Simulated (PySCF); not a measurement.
Gas-phase reaction: AlF2OH + HO2 ⇌ AlO + 2 F + H2O2

Computed with PySCF (xtb for GFN2) and rigid-rotor harmonic-oscillator thermochemistry at 1 bar. † marks an energy on the PBE0/def2-TZVP geometry and frequencies; other levels use their own. Open shells (unrestricted): HO2 (multiplicity 2), AlO (multiplicity 2), F (multiplicity 2); the rest are closed-shell singlets. GFN2 has no spin-polarisation term. Spin-orbit splitting is ignored; it lowers the true energy and changes the entropy of F. B3LYP is the form with VWN-RPA correlation. AlF2OH: computed as isolated molecules; such fragments, hydroxides, amides, oligomers or adducts are transient or little studied in the gas. Warning, point group unlike the PBE0 one: H2O2 (GFN2-xTB).

```json
[
 {"level": "B3LYP/def2-TZVP†", "ΔH°(298 K), kJ": "(withheld)"},
 {"level": "GFN2-xTB", "ΔH°(298 K), kJ": "1051"},
 {"level": "PBE/def2-SVP", "ΔH°(298 K), kJ": "(withheld)"},
 {"level": "PBE/def2-TZVP†", "ΔH°(298 K), kJ": "1207"},
 {"level": "PBE0/def2-QZVP†", "ΔH°(298 K), kJ": "(withheld)"},
 {"level": "PBE0/def2-TZVP", "ΔH°(298 K), kJ": "1201"},
 {"level": "r2SCAN/def2-TZVP†", "ΔH°(298 K), kJ": "1221"},
 {"level": "ωB97X-V/def2-TZVP†", "ΔH°(298 K), kJ": "(withheld)"}
]
```

Task: Complete the blanks.

Result: 
- B3LYP/def2-TZVP†, ΔH°(298 K), kJ: 1196
- PBE/def2-SVP, ΔH°(298 K), kJ: 1215
- PBE0/def2-QZVP†, ΔH°(298 K), kJ: 1206
- ωB97X-V/def2-TZVP†, ΔH°(298 K), kJ: 1234
